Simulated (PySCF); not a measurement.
Gas-phase reaction: AlF2OH + 2 AlOH ⇌ AlH3 + Al2O + 2 FO

Method: PySCF energies (xtb for GFN2) plus ideal-gas RRHO corrections (1 bar). S°(298 K) at PBE0/def2-TZVP differs from the NASA 1993 table for AlOH (+24 J/mol/K), Al2O (+6 J/mol/K); whether the harmonic model or the table's entry is off was not settled. † marks an energy on the PBE0/def2-TZVP geometry and frequencies; other levels use their own. MP2 and CCSD(T) freeze the core. Open shells (unrestricted): FO (multiplicity 2, electronic degeneracy 4); the rest are closed-shell singlets. GFN2 has no spin-polarisation term. Spin-orbit splitting is ignored; it lowers the true energy and changes the entropy of FO. B3LYP is the form with VWN-RPA correlation. AlF2OH, AlH3: computed as isolated molecules; such fragments, hydroxides, amides, oligomers or adducts are transient or little studied in the gas. MP2 isn't extrapolated to the basis-set limit; its ΔH°(298 K) is 1706.1 kJ in def2-SVP and 1791.5 kJ in def2-TZVPP. CCSD(T) isn't extrapolated to the basis-set limit; its ΔH°(298 K) is 1587.6 kJ in def2-SVP and 1665.6 kJ in def2-TZVPP. The harmonic model lacks anharmonicity and excited electronic states, which grow with temperature; levels with a mode under 35 cm⁻¹ are left out. Soft modes under 120 cm⁻¹ make the harmonic entropy rough for AlOH, Al2O. Warning, large T1 diagnostic: Al2O (CCSD(T)/def2-SVP†).

ΔH° and ΔS° at 298 K: B3LYP/def2-TZVP† 1607 kJ, 119 J/K; BLYP/def2-TZVP† 1557 kJ, 119 J/K; CCSD(T)/def2-SVP† 1588 kJ, 119 J/K; CCSD(T)/def2-TZVPP† 1666 kJ, 119 J/K; GFN2-xTB 1773 kJ, 146 J/K; MP2/def2-SVP† 1706 kJ, 119 J/K.

Task: With the heat capacities included, give log10 K (1 bar) at 500, 600, 800, 1200, 2000 K from B3LYP/def2-TZVP†, BLYP/def2-TZVP†, CCSD(T)/def2-SVP†, CCSD(T)/def2-TZVPP†, GFN2-xTB, MP2/def2-SVP†.

Result: 
```json
[
 {"T (K)": "500", "B3LYP/def2-TZVP†": "-161.8", "BLYP/def2-TZVP†": "-156.5", "CCSD(T)/def2-SVP†": "-159.7", "CCSD(T)/def2-TZVPP†": "-167.9", "GFN2-xTB": "-177.6", "MP2/def2-SVP†": "-172.1"},
 {"T (K)": "600", "B3LYP/def2-TZVP†": "-133.9", "BLYP/def2-TZVP†": "-129.5", "CCSD(T)/def2-SVP†": "-132.2", "CCSD(T)/def2-TZVPP†": "-138.9", "GFN2-xTB": "-146.8", "MP2/def2-SVP†": "-142.5"},
 {"T (K)": "800", "B3LYP/def2-TZVP†": "-99.0", "BLYP/def2-TZVP†": "-95.7", "CCSD(T)/def2-SVP†": "-97.7", "CCSD(T)/def2-TZVPP†": "-102.8", "GFN2-xTB": "-108.2", "MP2/def2-SVP†": "-105.4"},
 {"T (K)": "1200", "B3LYP/def2-TZVP†": "-64.1", "BLYP/def2-TZVP†": "-61.9", "CCSD(T)/def2-SVP†": "-63.3", "CCSD(T)/def2-TZVPP†": "-66.7", "GFN2-xTB": "-69.7", "MP2/def2-SVP†": "-68.4"},
 {"T (K)": "2000", "B3LYP/def2-TZVP†": "-36.3", "BLYP/def2-TZVP†": "-35.0", "CCSD(T)/def2-SVP†": "-35.8", "CCSD(T)/def2-TZVPP†": "-37.8", "GFN2-xTB": "-38.9", "MP2/def2-SVP†": "-38.9"}
]
```
